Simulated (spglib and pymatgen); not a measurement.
```yaml
crystal:
  lattice:
    - [4.22379, 0.00000, 0.00000]
    - [0.00000, 4.22379, 0.00000]
    - [0.00000, 0.00000, 9.21090]
  atoms:
    - { symbol: Eu, position: [0.50000, 0.00000, 0.15289] }
    - { symbol: Eu, position: [0.00000, 0.50000, 0.84711] }
    - { symbol: Cu, position: [0.50000, 0.50000, 0.50000] }
    - { symbol: Cu, position: [0.00000, 0.00000, 0.50000] }
    - { symbol: Te, position: [0.00000, 0.50000, 0.32233] }
    - { symbol: Te, position: [0.50000, 0.00000, 0.67767] }
    - { symbol: F, position: [0.00000, 0.00000, 0.00000] }
    - { symbol: F, position: [0.50000, 0.50000, 0.00000] }
```

**Question.** Give it as an XYZ file.

**Answer.** 
```xyz
8
Lattice="4.2238 0.0000 0.0000 0.0000 4.2238 0.0000 0.0000 0.0000 9.2109" Properties=species:S:1:pos:R:3 pbc="T T T"
Eu     2.1119     0.0000     1.4083
Eu     0.0000     2.1119     7.8026
Cu     2.1119     2.1119     4.6055
Cu     0.0000     0.0000     4.6055
Te     0.0000     2.1119     2.9689
Te     2.1119     0.0000     6.2420
F      0.0000     0.0000     0.0000
F      2.1119     2.1119     0.0000
```

The structure is the DFT-relaxed one (GGA, GGA+U or r2SCAN) of Materials Project entry mp-13339. Analysis: spglib and pymatgen, 0.01 Å.
